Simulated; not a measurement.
**Worked sum: formation energy of Cs2CuF6 (Fm-3m) from the elements**

Subject: the formation energy of Cs2CuF6 (Fm-3m) from the elements. Reaction: Cu (fcc) + 2 Cs (bcc) + 3 F2 (gas) → Cs2CuF6 (Fm-3m). The sign is products less reactants. The value is per atom of the solid.

Cs2CuF6 (Fm-3m), 9 atoms in the cell; this is a structure built by hand that this text hasn't matched to a measured one; metallic (partly filled levels) with PBE; spin state with PBE: net moment 1.0 μB a cell. Conventional cell: a = 9.145 Å, b = 9.145 Å, c = 9.145 Å, α = 90.00°, β = 90.00°, γ = 90.00°.

Setting: static, neutral cells (PAW) whose structures rest at the PBE level. The program runs with its default PAW set. Other levels take these structures. The lattices are those relaxed with PBE, so at other levels the solids can be strained. A dispersion term (D3(BJ), or D4 for r2SCAN) was computed beside these levels and is taken off wherever the name lacks it. The PAW files were made for PBE and serve at the other functionals too. Space groups of crystals are read within 0.01 Å. Spin-orbit coupling is left out. No Hubbard U is applied. Spin states are those reached from the starting moments, not proven ground states. Where moments are parallel, another order may lie lower.

Total energies of the cells in eV, at zero smearing width. They compare only within one column; the weights balance every element.

| cell | atoms | weight | r2SCAN |
|---|---|---|---|
| Cs2CuF6 (Fm-3m) | 9 | +1 | -22864.03172 |
| Cu (fcc) | 1 | −1 | -6631.22729 |
| Cs (bcc) | 1 | −2 | -5685.92245 |
| F2 (gas) | 2 | −3 | -1613.70518 |

r2SCAN: (-22864.03172) − (-6631.22729) − 2 × (-5685.92245) − 3 × (-1613.70518) = -19.844 eV; dividing by 9 atoms gives -2.20 eV/atom.

What follows from the r2SCAN value: A formula unit of Cs2CuF6 has 9 atoms, so it forms with -2.2049 × 9 = -19.844 eV, or -1914.6 kJ/mol at 96.485 kJ/mol per eV.
